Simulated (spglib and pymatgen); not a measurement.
Space group Imma (No. 74); a = 5.7099 Å, b = 8.0319 Å, c = 5.7555 Å, α = β = γ = 90.00°

```json
[
 {"atom": "Eu", "site": "4e", "symmetry": "mm2", "x": "0.0000", "y": "0.2500", "z": "0.5091"},
 {"atom": "Nb", "site": "4a", "symmetry": "2/m..", "x": "0.0000", "y": "0.0000", "z": "0.0000"},
 {"atom": "O", "site": "4e", "symmetry": "mm2", "x": "0.0000", "y": "0.2500", "z": "0.0723"},
 {"atom": "O", "site": "8g", "symmetry": ".2.", "x": "0.2500", "y": "0.5393", "z": "0.2500"}
]
```

### Question
Expand the sites to the full conventional cell.

### Answer
20 atoms, in fractional coordinates:

```tsv
atom	x	y	z
Eu	0.0000	0.2500	0.5091
Eu	0.0000	0.7500	0.4909
Eu	0.5000	0.2500	0.9909
Eu	0.5000	0.7500	0.0091
Nb	0.0000	0.0000	0.0000
Nb	0.0000	0.5000	0.0000
Nb	0.5000	0.0000	0.5000
Nb	0.5000	0.5000	0.5000
O	0.0000	0.2500	0.0723
O	0.0000	0.7500	0.9277
O	0.5000	0.2500	0.4277
O	0.5000	0.7500	0.5723
O	0.2500	0.0393	0.7500
O	0.2500	0.4607	0.7500
O	0.2500	0.5393	0.2500
O	0.2500	0.9607	0.2500
O	0.7500	0.0393	0.7500
O	0.7500	0.4607	0.7500
O	0.7500	0.5393	0.2500
O	0.7500	0.9607	0.2500
```

Structure: Materials Project mp-1078341, relaxed with DFT. By spglib and pymatgen, symprec 0.01 Å.
